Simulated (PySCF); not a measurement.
Gas-phase reaction: 4 SiH₃I + 3 O = SiI₄ + 3 H₃SiOH

Computed with PySCF (xtb for GFN2) and rigid-rotor harmonic-oscillator thermochemistry at 1 bar. † marks an energy on the PBE0/def2-TZVP geometry and frequencies; other levels use their own. MP2 freezes the core. Open shells (unrestricted): O (multiplicity 3); the rest are closed-shell singlets. GFN2 has no spin-polarisation term. Spin-orbit splitting is ignored; it lowers the true energy and changes the entropy of O. B3LYP is the form with VWN-RPA correlation. I: scalar-relativistic def2 core potential, no spin-orbit coupling. H₃SiOH: computed as isolated molecules; such fragments, hydroxides, amides, oligomers or adducts are transient or little studied in the gas. MP2 isn't extrapolated to the basis-set limit.

| level | ΔH°(298 K), kJ |
|---|---|
| B3LYP/def2-TZVP† | -1603 |
| BLYP/def2-TZVP† | ___ |
| GFN2-xTB | ___ |
| M06-2X/def2-TZVP† | -1678 |
| MP2/def2-SVP† | -1582 |
| PBE/def2-SVP | -1670 |
| PBE/def2-TZVP† | ___ |
| PBE0/def2-QZVP† | -1637 |
| PBE0/def2-TZVP | ___ |

What belongs in the gaps?


- BLYP/def2-TZVP†, ΔH°(298 K), kJ: -1637
- GFN2-xTB, ΔH°(298 K), kJ: -2587
- PBE/def2-TZVP†, ΔH°(298 K), kJ: -1711
- PBE0/def2-TZVP, ΔH°(298 K), kJ: -1618
